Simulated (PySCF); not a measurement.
Gas-phase reaction: 6 BH₂ + 3 Cl₂ → 2 B₂H₆ + 2 BCl₃

Method: PySCF energies (xtb for GFN2) plus ideal-gas RRHO corrections (1 bar). S°(298 K) at PBE0/def2-TZVP differs from the NASA 1993 table for BH₂ (+14 J/mol/K); whether the harmonic model or the table's entry is off was not settled. † marks an energy on the PBE0/def2-TZVP geometry and frequencies; other levels use their own. 6-31G* has spherical d functions here. Open shells (unrestricted): BH₂ (multiplicity 2); the rest are closed-shell singlets. GFN2 has no spin-polarisation term. B3LYP is the form with VWN-RPA correlation. The harmonic model lacks anharmonicity and excited electronic states, which grow with temperature; levels with a mode under 35 cm⁻¹ are left out.

| level | ΔE electronic, kJ | ΔH°(298 K), kJ | ΔS°(298 K), J/K | ΔG°(600 K), kJ |
|---|---|---|---|---|
| B3LYP/6-31G* | -2743 | -2644 | -793 | -2162 |
| B3LYP/def2-TZVP† | -2658 | -2560 | -788 | -2082 |
| GFN2-xTB | -2440 | -2371 | -777 | -1900 |
| PBE0/def2-SVP† | -2908 | -2811 | -788 | -2332 |
| r2SCAN/def2-TZVP† | -2760 | -2662 | -788 | -2184 |
| ωB97M-V/def2-TZVP† | -2813 | -2715 | -788 | -2237 |
| ωB97X-V/def2-TZVP† | -2789 | -2691 | -788 | -2212 |
ΔH° is lowest at PBE0/def2-SVP† and highest at GFN2-xTB. No reference value is set beside these.
